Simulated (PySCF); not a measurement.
CH5AlAsF, SMILES [CH3][Al]([F])[AsH2].

Coordinates come from a B3LYP-D3(BJ)/def2-SVP optimisation. The structure was generated by enumeration; whether it is a known compound was not checked.

Two levels are set side by side: TDA-PBE/def2-SVPD (PySCF) and TDA-CAM-B3LYP/def2-SVPD (PySCF). Vertical, same geometry. The lowest singlet is HOMO→LUMO 89 % with PBE and HOMO→LUMO+1 84 % with the other functional; states are paired by order. Differences are taken from unrounded values.

| quantity | TDA-CAM-B3LYP | TDA-PBE | TDA-PBE minus TDA-CAM-B3LYP |
|---|---|---|---|
| lowest singlet excitation (eV) | 5.28 | 4.77 | -0.51 |
| lowest triplet excitation (TDA) (eV) | 4.65 | 4.18 | -0.47 |
| first bright state (f over 0.05) (eV) | 5.80 | 5.27 | -0.53 |
| its oscillator strength | 0.21 | 0.18 | -0.03 |

A lower first singlet is the usual sign of a functional without exact exchange. Differences between two approximate levels are no errors against the true value.

Rough cost on one machine, each run with all the roots and properties that it gave: TDA-CAM-B3LYP against TDA-PBE about 3 times.
